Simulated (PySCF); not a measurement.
Gas-phase reaction: In₂O + 4 F ⇌ 2 InF + F₂O

Energies from PySCF, thermal terms from the rigid-rotor harmonic-oscillator model, ideal gas at 1 bar. † marks an energy on the PBE0/def2-TZVP geometry and frequencies. CCSD(T) freezes the core. Open shells (unrestricted): F (multiplicity 2); the rest are closed-shell singlets. Spin-orbit splitting is ignored; it lowers the true energy and changes the entropy of F. In: scalar-relativistic def2 core potential, no spin-orbit coupling. CCSD(T) isn't extrapolated to the basis-set limit.

HF/def2-TZVP† gives ΔH°(298 K) = -108 kJ.

**Question.** What do CCSD(T)/def2-SVP†, PBE0/def2-QZVP†, ωB97X-V/def2-TZVP† give?

**Answer.** CCSD(T)/def2-SVP†: -557 kJ; PBE0/def2-QZVP†: -678 kJ; ωB97X-V/def2-TZVP†: -698 kJ. For scale, ΔH°(298 K) is -108 kJ at this level, -692 kJ at ωB97M-V/def2-TZVP†, and runs from -1037 to -108 kJ over the 18 levels computed.
